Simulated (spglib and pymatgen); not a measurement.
Film: CeAsRh, Pnma (No. 62), a = 7.6456 Å, b = 4.4088 Å, c = 7.1757 Å, α = β = γ = 90.00°.

Substrate: CaF2, Fm-3m (No. 225), a = b = c = 5.5160 Å, α = β = γ = 90.00°; face (111).

**Question.** How well do low-index faces of CeAsRh match CaF2 (111)? Give a small common cell within about 3 % in length and 1 % in angle.

**Answer.** One answer among several that fit: lattice matching after Zur and McGill, cells up to 250 Å², about 3 % in length and 1 % in angle, strain as put on the film; geometry alone, chemistry at the interface ignored.

| film face | film meshes | substrate meshes | area (Å²) | side 1 (Å) | side 2 (Å) | angle (°) | strain 1 (%) | strain 2 (%) |
|---|---|---|---|---|---|---|---|---|
| (100) | none | – | – | – | – | – | – | – |
| (010) | none | – | – | – | – | – | – | – |
| (001) | 3 | 8 | 105.4 | 7.80 | 13.51 | 90.0 | +2.0 | +2.2 |
| (110) | none | – | – | – | – | – | – | – |

CaF2: Coordinates from mp-2741 of the Materials Project (computed, not measured).

Coordinates from mp-10478 of the Materials Project (computed, not measured). Analysis: spglib and pymatgen, 0.01 Å.
